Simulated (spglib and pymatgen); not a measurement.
# CdAg structure problem

Space group Amm2 (No. 38); a = 4.7595 Å, b = 2.9508 Å, c = 5.4004 Å, α = 90.00°, β = 90.00°, γ = 90.00°

```tsv
atom	site	symmetry	x	y	z
Cd	2b	mm2	0.5000	0.5000	0.1606
Ag	2a	mm2	0.0000	0.0000	0.3394
```

**Question.** Which reflections appear in the electron diffraction pattern down [111]?

**Answer.** one of each Friedel pair, out to 0.80 1/Å (kinematic intensities, thin crystal, no double diffraction; above 0.5 % of the strongest):

```
hkl      g (1/Å)  d (Å)  I (%)
-------  -------  -----  -----
0 1 -1     0.386  2.589     96
2 0 -2     0.560  1.785     36
2 -1 -1    0.571  1.752     53
0 2 -2     0.772  1.295     19
2 1 -3     0.775  1.291    100
2 -2 0     0.797  1.254     95
```

The structure is the DFT-relaxed one (GGA, GGA+U or r2SCAN) of Materials Project entry mp-1226728. (spglib and pymatgen; tolerance 0.01 Å.)
